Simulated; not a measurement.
# Quick settings and what they miss: MgPt (P1, 8 atoms in the cell)

Self-consistent single point.

```xyz
8
Lattice="5.0423 0.0000 0.0000 0.0000 5.0423 0.0000 0.0000 0.0000 5.0423" Properties=species:S:1:pos:R:3 pbc="T T T"
Mg     0.7602     1.7231     3.2536
Mg     1.7433     3.2840     0.8300
Mg     3.3072     0.7695     1.7330
Mg     4.2151     4.2744     4.2674
Pt     4.3338     3.2909     1.7206
Pt     3.2666     1.7563     4.3442
Pt     1.7757     4.3807     3.2450
Pt     0.7670     0.6902     0.7752
```

Method: r2SCAN, PAW files made with PBE (plane waves).

Base settings: basis.ecutwfc = 36.7 Ry; kpoints.mp_grid.grid = 3 3 3; hamiltonian.xc = r2scan; hamiltonian.pseudopotentials = {kind: paw} (the program's default PAW files); scf.occupations.method = fermi_dirac; scf.occupations.width = 0.0073 Ry.

Tight run (finer mesh or higher cutoff; not a proven limit): basis.ecutwfc: 36.7 Ry → 51.4 Ry; kpoints.mp_grid.grid: 3 3 3 → 5 5 5; scf.convergence.dr2_threshold: default (1e-07 eV) → 1e-09 eV. It gave Fermi level (on the code's own zero) 14.64 eV; pressure 0.76 GPa; largest force (vector length) 0.640 eV/Å.

Quick runs, as changes from the base:
- A: the base itself
- B: basis.ecutwfc: 36.7 Ry → 24.6 Ry; kpoints.mp_grid.grid: 3 3 3 → 2 2 2; hamiltonian.xc: r2scan → lda [LDA (PW92)]
- C: basis.ecutwfc: 36.7 Ry → 18.4 Ry; kpoints.mp_grid.grid: 3 3 3 → 4 4 4; kpoints.mp_grid.shift: default → 0.5 0.5 0.5
- D: basis.ecutwfc: 36.7 Ry → 22 Ry; scf.occupations.method: fermi_dirac → methfessel_paxton; scf.occupations.width: 0.0073 Ry → 0.0147 Ry; kpoints.mp_grid.shift: default → 0.5 0.5 0.5; scf.convergence.dr2_threshold: default (1e-07 eV) → 0.001 eV

Energies are extrapolated to zero smearing width, which holds to low order in the width alone.

Dashes: energy of B, another energy zero; count of B, another kind of functional, whose work the count does not hold.

† marks runs with another functional, U, potentials or spin treatment: their distance from the tight run is not a convergence error alone.

The count of work is k-points × plane waves × bands × iterations; it is no time. 

Pressures in the table are the program's without its Pulay estimate, at a fixed set of plane waves; the tight run's value above holds the estimate.

The starting cell comes from a database of computed structures (which also holds hypothetical and non-ambient phases and stackings), without a prior relaxation at this level. Its atoms were displaced at random from the sites of space group no. 198. Spin polarisation is off. The cutoff lies below the one recommended for these files. Without a gap this mesh is coarse (it stands for a supercell whose shortest vector is 15 Å).

```
run  energy less tight (meV/atom)  pressure less tight (GPa)  largest miss in a force vector (eV/Å)  count of work / tight
---  ----------------------------  -------------------------  -------------------------------------  ---------------------
A                             2.1                       0.07                                  0.020                   0.11
B†                              –                      -7.04                                  0.173                      –
C                           802.3                     -58.54                                  0.113                  0.094
D                            86.6                      -8.98                                  0.056                  0.033
```

Among the runs at the tight run's level, the energy misses run from 2.1 to 802.3 meV/atom.

Left out of this page: 2 runs of the series outside the window shown, repeating another row's setting, or not comparable.

Keys are those of the program.
